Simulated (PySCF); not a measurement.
A structure optimised at PBE-D3(BJ)/def2-SVP, used in a PySCF frequency run:

```xyz
4

Br     1.8395     1.0620    -0.0864
Si     0.0000     0.0000     0.6480
Br     0.0000    -2.1240    -0.0864
Br    -1.8395     1.0620    -0.0864
```
Charge 0, spin multiplicity 2.

Question: Write its SMILES, formula and point group.

Answer: Br[Si](Br)Br, Br₃Si, C3v

Question: What are its rotational constants (standard atomic weights)?

Answer: 0.91175, 0.91175, 0.46731 GHz
